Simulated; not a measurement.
C3H7O (SMILES [CH2]C(C)O), doublet, at a GFN2-xTB geometry. Base run: HF/STO-3G.

Input for the program:
Input for the program:
```yaml
crystal:
  periodic: [false, false, false]
  atoms:
    - {symbol: O, position_ang: [-0.05892672, 1.35633054, -0.11322781]}
    - {symbol: C, position_ang: [-0.02863471, 0.02565496, 0.35439911]}
    - {symbol: H, position_ang: [0.82063304, 1.73921461, -0.02733603]}
    - {symbol: H, position_ang: [0.14012484, 0.02515463, 1.45324908]}
    - {symbol: C, position_ang: [-1.32028118, -0.61414156, 0.06029069]}
    - {symbol: C, position_ang: [1.14796001, -0.75883329, -0.27258888]}
    - {symbol: H, position_ang: [1.05098018, -0.75215105, -1.35533659]}
    - {symbol: H, position_ang: [-2.03739428, -0.10086714, -0.54501858]}
    - {symbol: H, position_ang: [2.09748678, -0.30189391, 0.00291482]}
    - {symbol: H, position_ang: [-1.53264840, -1.58991250, 0.44633478]}
    - {symbol: H, position_ang: [1.13796680, -1.78626957, 0.07840942]}
basis:
  gaussian:
    orbitals: STO-3G
hamiltonian:
  xc: hf
magnetization: {spin_polarized: true, initial_magnetization: 1}
```

Variants of this job, named by their change:

```json
[
 {"change": "base", "ΔE vs base (eV)": "0.00", "<S^2>": "0.765"},
 {"change": "charge = 1; multiplicity = 3", "ΔE vs base (eV)": "6.84", "<S^2>": "2.026"},
 {"change": "charge = 1; multiplicity = 1", "ΔE vs base (eV)": "6.90", "<S^2>": "0.000"},
 {"change": "charge = 2; multiplicity = 2", "ΔE vs base (eV)": "19.87", "<S^2>": "0.757"},
 {"change": "charge = 0; multiplicity = 6", "ΔE vs base (eV)": "23.05", "<S^2>": "8.759"},
 {"change": "charge = 0; multiplicity = 4; reference = restricted open-shell", "ΔE vs base (eV)": "10.19", "<S^2>": "3.750"},
 {"change": "reference = restricted open-shell", "ΔE vs base (eV)": "0.12", "<S^2>": "0.750"},
 {"change": "charge = 0; multiplicity = 4", "ΔE vs base (eV)": "[?]", "<S^2>": "[?]"},
 {"change": "charge = -1; multiplicity = 1", "ΔE vs base (eV)": "[?]", "<S^2>": "0.000"}
]
```

Q: Fill in the missing entries.

A: 
- charge = 0; multiplicity = 4, ΔE vs base (eV): 10.06
- charge = 0; multiplicity = 4, <S^2>: 3.765
- charge = -1; multiplicity = 1, ΔE vs base (eV): 7.01

All states are at the same geometry, so the differences are vertical. Another spin state of an ion may lie lower. Anions depend strongly on diffuse functions, and one that lies above the neutral species isn't bound at this level. A row whose <S^2> is well above S(S+1) is a mixture of spin states.
